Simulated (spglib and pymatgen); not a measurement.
## HoAl$_{4}$Ni: one structure

HoAl4Ni: orthorhombic, a = 4.0377 Å, b = 15.2753 Å, c = 6.5488 Å, α = 90.00°, β = 90.00°, γ = 90.00°.

Question: Give the spacings of the planes (-1 2 1) and (1 -2 1) and the angle between them.

Answer: d(-1 2 1) = 3.134 Å, d(1 -2 1) = 3.134 Å, angle between normals 122.8°; both lie in the zone [210].

Question: Give the spacings of the planes (0 -1 1) and (210) and the angle between them.

Answer: d(0 -1 1) = 6.019 Å, d(210) = 2.001 Å, angle between normals 93.0°; both lie in the zone [-1 2 2].

Question: Give the spacings of the planes (-1 1 1) and (1 -2 2) and the angle between them.

Answer: d(-1 1 1) = 3.353 Å, d(1 -2 2) = 2.413 Å, angle between normals 100.9°; both lie in the zone [431].

Coordinates from mp-16504 of the Materials Project (computed, not measured). (spglib and pymatgen; tolerance 0.01 Å.)
